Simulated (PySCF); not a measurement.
Gas-phase reaction: SOF2 + 2 HSO3F = 2 H + 3 SO + 4 FO

Computed with PySCF (xtb for GFN2) and rigid-rotor harmonic-oscillator thermochemistry at 1 bar. Table values come from the NASA 1993 polynomials. After a fit of one offset per element over all species, the range-separated, M06-2X, PBE0/def2-QZVP and CCSD(T)/def2-TZVPP enthalpies, where run, lie to one side of the table for SOF2 (-46 kJ/mol): a fault of the table's entry, another state or a shared error of the levels is possible; this was not checked at source. † marks an energy on the PBE0/def2-TZVP geometry and frequencies; other levels use their own. CCSD(T) freezes the core. 6-31G* has spherical d functions here. Open shells (unrestricted): H (multiplicity 2), SO (multiplicity 3), FO (multiplicity 2, electronic degeneracy 4); the rest are closed-shell singlets. GFN2 has no spin-polarisation term. Spin-orbit splitting is ignored; it lowers the true energy and changes the entropy of FO. B3LYP is the form with VWN-RPA correlation. No R ln 2 is added for the mirror-image form of HSO3F. CCSD(T) isn't extrapolated to the basis-set limit; its ΔH°(298 K) is 2335.3 kJ in def2-SVP and 2864.1 kJ in def2-TZVPP. The harmonic model lacks anharmonicity and excited electronic states, which grow with temperature; levels with a mode under 35 cm⁻¹ are left out. Internal rotation in HSO3F is treated as a harmonic vibration of one conformer, which makes the entropy rough. The table's entry may be an old estimate for SOF2, HSO3F, SO, FO (not checked at source).

log10 K (1 bar standard state):

| T (K) | table | B3LYP/6-31G* | BLYP/def2-TZVP† | CCSD(T)/def2-SVP† | GFN2-xTB |
|---|---|---|---|---|---|
| 500 | -260.1 | -206.6 | -226.4 | -197.1 | -350.9 |
| 1200 | -80.9 | -58.8 | -66.8 | -54.5 | -119.8 |
| 1800 | -38.4 | -23.9 | -28.9 | -20.8 | -65.1 |
| 2000 | -29.9 | -16.9 | -21.4 | -14.1 | -54.2 |
| 2500 | -14.7 | -4.5 | -7.9 | -2.1 | -34.6 |
Ten kJ in ΔG° is worth 1.04 decades in K at 500 K and 0.21 at 2500 K.
